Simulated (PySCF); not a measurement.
Gas-phase reaction: GaF3 + 2 GaH3 ⇌ 3 GaF + 6 H

Energies from PySCF, thermal terms from the rigid-rotor harmonic-oscillator model, ideal gas at 1 bar. † marks an energy on the PBE0/def2-TZVP geometry and frequencies; other levels use their own. CCSD(T) freezes the core. 6-31G* has spherical d functions here. Open shells (unrestricted): H (multiplicity 2); the rest are closed-shell singlets. B3LYP is the form with VWN-RPA correlation. Ga: all electrons, no relativistic terms. GaH3: computed as isolated molecules; such fragments, hydroxides, amides, oligomers or adducts are transient or little studied in the gas. CCSD(T) isn't extrapolated to the basis-set limit; its ΔH°(298 K) is 1197.7 kJ in def2-SVP and 1250.9 kJ in def2-TZVPP. The harmonic model lacks anharmonicity and excited electronic states, which grow with temperature; levels with a mode under 35 cm⁻¹ are left out.

ΔH° and ΔS° at 298 K: B3LYP/def2-TZVP† 1166 kJ, 642 J/K; BLYP/def2-TZVP† 1102 kJ, 642 J/K; CCSD(T)/def2-SVP† 1198 kJ, 642 J/K; HF/6-31G* 929 kJ, 645 J/K; HF/def2-TZVP† 943 kJ, 642 J/K.

Problem. With the heat capacities included, give log10 K (1 bar) at 600, 800, 1200, 1400, 1800 K from B3LYP/def2-TZVP†, BLYP/def2-TZVP†, CCSD(T)/def2-SVP†, HF/6-31G*, HF/def2-TZVP†.

Solution. 
```
T (K)  B3LYP/def2-TZVP†  BLYP/def2-TZVP†  CCSD(T)/def2-SVP†  HF/6-31G*  HF/def2-TZVP†
-----  ----------------  ---------------  -----------------  ---------  -------------
600               -67.3            -61.7              -70.1      -46.5          -47.9
800               -41.5            -37.3              -43.6      -25.9          -26.9
1200              -15.5            -12.8              -16.9       -5.0           -5.8
1400               -8.1             -5.7               -9.3        0.9            0.2
1800                1.8              3.7                0.9        8.9            8.3
```
